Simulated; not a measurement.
**Refining one setting for Ti2Pd (Fd-3m, 6 atoms in the cell)**

```xyz
6
Lattice="0.0000 3.8302 3.8302 3.8302 0.0000 3.8302 3.8302 3.8302 0.0000" Properties=species:S:1:pos:R:3 pbc="T T T"
Ti     0.9576     0.9576     0.9576
Ti     0.9576     2.8727     2.8727
Ti     2.8727     0.9576     2.8727
Ti     2.8727     2.8727     0.9576
Pd     5.7453     5.7453     5.7453
Pd     3.8302     3.8302     3.8302
```

Method of the run: PBE (plane waves, PAW).

The starting cell was generated: these elements placed on a structure prototype, without a prior relaxation; it need not be a known phase or ordering of this composition. Its lattice was rescaled by a random factor within 2.5 % of one. Spin polarisation is off. In the base run, with a pressure of about -13 GPa the cell is away from its equilibrium volume at this level. The program's pressure includes its estimate of the finite-basis (Pulay) stress.

Held fixed: kpoints.mp_grid.grid = 10 10 10; hamiltonian.xc = pbe; hamiltonian.pseudopotentials = {kind: paw} (the program's default PAW files); scf.occupations.method = cold; scf.occupations.width = 0.2 eV.

ΔF is the free energy per atom less that of the last row (840 eV).

The first pressure column holds the program's estimate of the finite-basis (Pulay) stress, which hides part of the cutoff error; the other is without it.

```json
[
 {"basis.ecutwfc": "170 eV", "ΔF (meV/atom)": "19590.2", "pressure (GPa)": "3.32", "pressure at a fixed set of plane waves (GPa)": "-595.36", "plane waves": "537", "iterations": "9"},
 {"basis.ecutwfc": "210 eV", "ΔF (meV/atom)": "5358.2", "pressure (GPa)": "-13.11", "pressure at a fixed set of plane waves (GPa)": "-230.14", "plane waves": "749", "iterations": "8"},
 {"basis.ecutwfc": "250 eV", "ΔF (meV/atom)": "1284.4", "pressure (GPa)": "-14.42", "pressure at a fixed set of plane waves (GPa)": "-83.40", "plane waves": "965", "iterations": "7"},
 {"basis.ecutwfc": "295 eV", "ΔF (meV/atom)": "___", "pressure (GPa)": "-12.87", "pressure at a fixed set of plane waves (GPa)": "-27.91", "plane waves": "1291", "iterations": "7"},
 {"basis.ecutwfc": "335 eV", "ΔF (meV/atom)": "___", "pressure (GPa)": "-13.33", "pressure at a fixed set of plane waves (GPa)": "-15.92", "plane waves": "1471", "iterations": "7"},
 {"basis.ecutwfc": "380 eV", "ΔF (meV/atom)": "2.6", "pressure (GPa)": "-13.29", "pressure at a fixed set of plane waves (GPa)": "-13.44", "plane waves": "1917", "iterations": "7"},
 {"basis.ecutwfc": "420 eV", "ΔF (meV/atom)": "1.77", "pressure (GPa)": "-13.29", "pressure at a fixed set of plane waves (GPa)": "-13.32", "plane waves": "2133", "iterations": "7"},
 {"basis.ecutwfc": "485 eV", "ΔF (meV/atom)": "0.72", "pressure (GPa)": "-13.30", "pressure at a fixed set of plane waves (GPa)": "-13.34", "plane waves": "2733", "iterations": "7"},
 {"basis.ecutwfc": "545 eV", "ΔF (meV/atom)": "0.32", "pressure (GPa)": "-13.30", "pressure at a fixed set of plane waves (GPa)": "-13.31", "plane waves": "3287", "iterations": "7"},
 {"basis.ecutwfc": "630 eV", "ΔF (meV/atom)": "0.19", "pressure (GPa)": "-13.31", "pressure at a fixed set of plane waves (GPa)": "-13.31", "plane waves": "4015", "iterations": "7"},
 {"basis.ecutwfc": "735 eV", "ΔF (meV/atom)": "0.06", "pressure (GPa)": "-13.31", "pressure at a fixed set of plane waves (GPa)": "-13.31", "plane waves": "5029", "iterations": "7"},
 {"basis.ecutwfc": "840 eV", "ΔF (meV/atom)": "0.00", "pressure (GPa)": "-13.31", "pressure at a fixed set of plane waves (GPa)": "-13.31", "plane waves": "6183", "iterations": "7"}
]
```

Task: What belongs in the gaps?

Result: 
- 295 eV, ΔF (meV/atom): 187.8
- 335 eV, ΔF (meV/atom): 24.5

Keys are those of the program.
